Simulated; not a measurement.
Some atoms of an NVE trajectory of Al (fcc), cell Al108, started from the crystal [in the run: it stayed crystalline; mean temperature 700 K (target 700 K); density 2.55 g/cm³, volume +6 % from the start crystal's; mean pressure -0.5 GPa against a target of 0]; time step 2.0 fs, velocity Verlet. Calculation: PBE (plane waves, PAW). On the run's last frame a denser k-mesh moved the forces by 0.044 eV/Å rms, the static pressure by 0.09 GPa and the free energy by -5 meV/atom, which is about how far such values are converged.

```
atom   mass (u)                  x y z (Å)                      v (Å/fs)                 F (eV/Å)
-----  --------  -------------------------  ----------------------------  -----------------------
Al2      26.982    0.29567 2.17863 2.33485   -0.006590 0.001065 0.002140  -0.9716 -0.0121 -0.8398
Al12     26.982    1.72773 1.82963 8.26983  -0.004624 0.003206 -0.006381    0.9999 0.1481 -0.2916
Al30     26.982   0.14178 10.47796 6.05710   0.000962 -0.008686 0.004622    -0.5541 0.2574 0.0322
Al52     26.982    6.11672 6.31097 0.01034   0.001603 0.000900 -0.001169    0.6372 0.1705 -0.1443
Al78     26.982    8.39600 2.12703 6.28871    0.007050 0.002252 0.002983     0.0125 0.3252 0.2586
Al106    26.982  8.39205 10.56881 10.09211   0.000730 0.005653 -0.001496    0.3344 -0.6815 1.3650
```

**Question.** Give their positions one step later.

**Answer.** x' = x + vΔt + FΔt²/(2m), with 1 eV/(Å·u) = 0.0096485 Å/fs².
```tsv
atom	x' y' z' (Å)
Al2	0.28180 2.18075 2.33853
Al12	1.71920 1.83615 8.25686
Al30	0.14330 10.46077 6.06637
Al52	6.12038 6.31290 0.00790
Al78	8.41011 2.13177 6.29486
Al106	8.39375 10.57963 10.09010
```
